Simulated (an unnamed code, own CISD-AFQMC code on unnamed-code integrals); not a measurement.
H3AlSi, SMILES `[AlH2][SiH]` (singlet; the order of the spin states depends on the level) (charge 0, multiplicity 1). This singlet lies 0.19 eV below the relaxed triplet at the level composite: frozen-core CCSD(T) with HF/cc-pVQZ and the correlation energy extrapolated as X^-3 from cc-pVTZ and cc-pVQZ, plus CCSDT(Q) minus CCSD(T) in cc-pVDZ // PBE0-D3(BJ)/def2-TZVP (unnamed code); other levels give the other order.

Z-matrix (Å, degrees):
```
Al
H 1 1.5966
H 1 1.5966 2 118.20
Si 1 2.4690 2 120.91 3 -179.38
H 4 1.5381 1 82.70 2 89.69
```
Charge 0, spin multiplicity 1.

Frozen-core correlation energies in cc-pVDZ at a geometry from PBE0-D3(BJ)/def2-TZVP, on an HF energy of -532.50971 Ha (<S^2> = 0.00, restricted and unstable towards unrestricted orbitals). Wave-function levels are from the unnamed code, the walk from an own CISD-AFQMC code on the unnamed code integrals (time step 0.005/Ha, trial state from CCSD amplitudes, largest double 0.08).

| level | correlation energy (mHa) |
|---|---|
| MP2 | -147.1 |
| CCSD | -190.0 |
| CCSD(T) | -194.8 |
| CCSDT(Q) | -196.3 |

Q: What correlation energy does phaseless AFQMC give, and where does it lie among these levels?

A: -196.0 ± 0.2 mHa (one standard error). AFQMC minus each level: MP2 -48.9 mHa, CCSD -6.0 mHa, CCSD(T) -1.2 mHa, CCSDT(Q) +0.3 mHa.
